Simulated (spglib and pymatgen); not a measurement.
**Li$_{3}$Ge in Fm-3m**

Space group Fm-3m (No. 225); a = b = c = 6.163 Å, α = β = γ = 90.00°

```tsv
atom	site	symmetry	x	y	z
Li	8c	-43m	0.2500	0.2500	0.2500
Li	4b	m-3m	0.5000	0.5000	0.5000
Ge	4a	m-3m	0.0000	0.0000	0.0000
```

Q: Do the factor-group analysis of the Γ-point phonons.

A: Point group m-3m, 4 atoms in the primitive cell, 12 modes. Γ = T2g + 3T1u. Acoustic: T1u. IR active: 2T1u. Raman active: T2g. Silent: none. (Labels as in phonopy's character tables, standard setting.)

Q: Which tensor components does the point group allow?

A: 
| Item | Value |
|---|---|
| Point group | m-3m |
| Centre of inversion | yes |
| Chiral (Sohncke) group | no |
| Spontaneous polarisation | forbidden |
| Dielectric tensor | 1 independent; non-zero ε11, ε22, ε33 |
| Piezoelectric tensor | all zero |
| Elastic tensor | 3 independent; non-zero C11, C12, C13, C22, C23, C33, C44, C55, C66 |

(Cartesian frame: a along x, b in the xy plane; Voigt indices.)

Structure: Materials Project mp-867342, relaxed with DFT. By spglib and pymatgen, symprec 0.01 Å.
